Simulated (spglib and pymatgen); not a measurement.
Simulated powder pattern, Cu Kα, λ = 1.54184 Å (kinematic, ideal powder, no thermal factors, no anomalous dispersion; the 14 strongest lines at most, above 1 %, up to 2θ = 90°):

| 2θ (°) | I/Imax (%) |
|---|---|
| 16.85 | 73 |
| 25.01 | 20 |
| 25.25 | 46 |
| 26.18 | 62 |
| 27.44 | 83 |
| 30.19 | 27 |
| 31.28 | 23 |
| 31.40 | 100 |
| 33.20 | 30 |
| 38.11 | 41 |
| 46.61 | 22 |
| 47.03 | 22 |
| 49.45 | 21 |
| 51.22 | 28 |

Problem. To which candidate does the pattern belong?
A. Rb2LiVS4, Fddd, origin choice 1 (No. 70), a = 5.8934 Å, b = 13.4436 Å, c = 23.6803 Å, α = β = γ = 90.00°
B. Rb2VCuS4, Fddd, origin choice 1 (No. 70), a = 5.4317 Å, b = 13.4058 Å, c = 23.5794 Å, α = β = γ = 90.00°
C. Rb2VAgS4, Fddd, origin choice 1 (No. 70), a = 5.8507 Å, b = 13.7410 Å, c = 23.7311 Å, α = β = γ = 90.00°
D. Rb2LiVCl6, P-3m1 (No. 164), a = b = 7.1251 Å, c = 6.0762 Å, α = β = 90.00°, γ = 120.00°

Solution. A, Rb2LiVS4, Fddd, origin choice 1 (No. 70), a = 5.8934 Å, b = 13.4436 Å, c = 23.6803 Å, α = β = γ = 90.00°

Other candidates: Rb2VAgS4, DFT-relaxed, Materials Project mp-8901; Rb2VCuS4, DFT-relaxed, Materials Project mp-15219; Rb2LiVCl6, DFT-relaxed, Materials Project mp-1206399.

Coordinates from mp-558815 of the Materials Project (computed, not measured). By spglib and pymatgen, symprec 0.01 Å.
